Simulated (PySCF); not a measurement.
Gas-phase reaction: Ga(CH3)2NH2 + C4H10 (n-butane) ⇌ Ga(CH3)3.NH3 + C3H6 (propylene)

Computed with PySCF and rigid-rotor harmonic-oscillator thermochemistry at 1 bar. S°(298 K) at PBE0/def2-TZVP differs from the NASA 1993 table for C4H10 (n-butane) (-9 J/mol/K); whether the harmonic model or the table's entry is off was not settled. † marks an energy on the PBE0/def2-TZVP geometry and frequencies; other levels use their own. MP2 and CCSD(T) freeze the core. 6-31G* has spherical d functions here. All species are closed-shell singlets. Ga: all electrons, no relativistic terms. Adducts (Ga(CH3)3.NH3) have no counterpoise correction, and HF, PBE, BLYP, B3LYP and PBE0 lack dispersion. Methyl groups turn as free rotors in Ga(CH3)2NH2. Ga(CH3)2NH2: computed as isolated molecules; such fragments, hydroxides, amides, oligomers or adducts are transient or little studied in the gas. MP2 isn't extrapolated to the basis-set limit; its ΔH°(298 K) is 83.6 kJ in def2-SVP and 74.4 kJ in def2-TZVPP. CCSD(T) isn't extrapolated to the basis-set limit. The harmonic model lacks anharmonicity and excited electronic states, which grow with temperature; levels with a mode under 35 cm⁻¹ are left out. Internal rotation in C4H10 (n-butane), C3H6 (propylene) is treated as a harmonic vibration of one conformer, which makes the entropy rough. Soft modes under 120 cm⁻¹ make the harmonic entropy rough for Ga(CH3)3.NH3.

```csv
level,"ΔE electronic, kJ","ΔH°(298 K), kJ","ΔS°(298 K), J/K","ΔG°(2000 K), kJ"
CCSD(T)/def2-SVP†,80,75,32,-27
HF/6-31G*,91,87,34,-19
M06-2X/def2-TZVP†,81,77,32,-25
MP2/def2-SVP†,88,84,32,-18
MP2/def2-TZVPP†,79,74,32,-27
PBE/def2-SVP,87,83,33,-19
ωB97X-V/def2-TZVP†,90,85,32,-16
```
ΔH° is lowest at MP2/def2-TZVPP† and highest at HF/6-31G*. No reference value is set beside these.
